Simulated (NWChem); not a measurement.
System: CH$_{6}$BeOSi; SMILES [Be]([SiH3])[O]C

```xyz
10

Be     0.0009    -0.0332     0.0023
O      0.0004    -1.4276     0.0032
C     -0.0003    -2.8028    -0.0023
H      0.1737    -3.1955    -1.0192
H      0.7916    -3.2026     0.6548
H     -0.9669    -3.2006     0.3528
Si    -0.0001     2.1329    -0.0004
H     -1.3709     2.7018     0.2233
H      0.4902     2.7013    -1.3000
H      0.8791     2.7049     1.0730
```
Atoms are numbered in this order, from 1.

Program: NWChem. Medium grid unless said otherwise, to which SCAN and Minnesota functionals are sensitive. All runs use the structure optimised with PBE0/def2-SVP. Hybrids' shares of exact exchange are those that their runs print; pure functionals count as 0. The functionals differ in more than this share.

| row | share of exact exchange | highest occupied level (eV) |
|---|---|---|
| PBE/def2-TZVP | 0.00 | -6.72 |
| PW91/def2-TZVP | 0.00 | -6.76 |
| B3LYP/def2-TZVP | 0.20 | -7.65 |
| PBE0/def2-TZVP | 0.25 | withheld |
| M06-2X/def2-TZVP | 0.54 | -8.87 |

Q: Fit a straight line of the last column on the one before it, predict the withheld value, and compare with the run.

A: 
1. Means of the 4 shown rows: x = 0.185, y = -7.500. Slope Σ(x − x̄)(y − ȳ)/Σ(x − x̄)² = -0.7698/0.1947 = -3.954; intercept -6.769.
2. The shown rows scatter about the line by 0.054 (root mean square); the largest residual is -0.09, at B3LYP/def2-TZVP.
3. At x = 0.25 (PBE0/def2-TZVP; inside the shown range) the line gives -7.76.
4. The run gives -7.87, -0.11 from the line, 2.0 times the scatter.
